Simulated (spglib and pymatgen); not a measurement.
# K₂SmP₂S₇ structure problem

An unreduced description of a crystal follows.

```yaml
crystal:
  lattice:
    - [-8.43879, 7.98372, -2.84404]
    - [-15.82542, -0.08584, 0.02763]
    - [9.86762, -2.34843, 6.33691]
  atoms:
    - { symbol: K, position: [0.22913, 0.86020, 0.27213] }
    - { symbol: K, position: [0.35483, 0.43720, 0.71803] }
    - { symbol: K, position: [0.60093, 0.61880, 0.65893] }
    - { symbol: K, position: [0.46983, 0.04180, 0.20763] }
    - { symbol: P, position: [0.20563, 0.44670, 0.91873] }
    - { symbol: P, position: [0.92803, 0.35250, 0.06133] }
    - { symbol: P, position: [0.89783, 0.12650, 0.86553] }
    - { symbol: P, position: [0.66103, 0.03230, 0.04893] }
    - { symbol: S, position: [0.37093, 0.97020, 0.78133] }
    - { symbol: S, position: [0.27753, 0.22050, 0.73763] }
    - { symbol: S, position: [0.97383, 0.98280, 0.64943] }
    - { symbol: S, position: [0.73053, 0.35590, 0.76603] }
    - { symbol: S, position: [0.85563, 0.49620, 0.28103] }
    - { symbol: S, position: [0.00013, 0.50880, 0.69073] }
    - { symbol: S, position: [0.10083, 0.50890, 0.05273] }
    - { symbol: S, position: [0.73283, 0.97010, 0.88193] }
    - { symbol: S, position: [0.22193, 0.35120, 0.24693] }
    - { symbol: S, position: [0.08473, 0.12780, 0.16073] }
    - { symbol: S, position: [0.59913, 0.12310, 0.66463] }
    - { symbol: S, position: [0.70613, 0.25850, 0.34703] }
    - { symbol: S, position: [0.47703, 0.54430, 0.21313] }
    - { symbol: S, position: [0.85783, 0.93470, 0.22273] }
    - { symbol: Sm, position: [0.05413, 0.20610, 0.75063] }
    - { symbol: Sm, position: [0.73353, 0.27290, 0.13803] }
```

**Question.** Determine the space group and list the independent atoms.

**Answer.** Monoclinic, point group 2, Pearson symbol mS48; the primitive cell holds 24 atoms. Sites, in one of the equivalent choices of origin:

Space group C2 (No. 5); a = 22.9383 Å, b = 6.7822 Å, c = 9.0514 Å, α = γ = 90.00°, β = 97.05°

```json
[
 {"atom": "K", "site": "4c", "symmetry": "1", "x": "0.4425", "y": "0.1291", "z": "0.3023"},
 {"atom": "K", "site": "4c", "symmetry": "1", "x": "0.1859", "y": "0.6318", "z": "0.1207"},
 {"atom": "Sm", "site": "4c", "symmetry": "1", "x": "0.1603", "y": "0.1106", "z": "0.5334"},
 {"atom": "P", "site": "4c", "symmetry": "1", "x": "0.2723", "y": "0.1501", "z": "0.2928"},
 {"atom": "P", "site": "4c", "symmetry": "1", "x": "0.0151", "y": "0.1297", "z": "0.3870"},
 {"atom": "S", "site": "4c", "symmetry": "1", "x": "0.0591", "y": "0.1315", "z": "0.7567"},
 {"atom": "S", "site": "4c", "symmetry": "1", "x": "0.2857", "y": "0.2086", "z": "0.5190"},
 {"atom": "S", "site": "4c", "symmetry": "1", "x": "0.3096", "y": "0.3842", "z": "0.1952"},
 {"atom": "S", "site": "4c", "symmetry": "1", "x": "0.1854", "y": "0.4023", "z": "0.7693"},
 {"atom": "S", "site": "4c", "symmetry": "1", "x": "0.0657", "y": "0.8816", "z": "0.3836"},
 {"atom": "S", "site": "4c", "symmetry": "1", "x": "0.1840", "y": "0.1336", "z": "0.2306"},
 {"atom": "S", "site": "4c", "symmetry": "1", "x": "0.0686", "y": "0.3701", "z": "0.3883"}
]
```

The structure is the DFT-relaxed one (GGA, GGA+U or r2SCAN) of Materials Project entry mp-555587. Worked out with spglib and pymatgen to 0.01 Å.
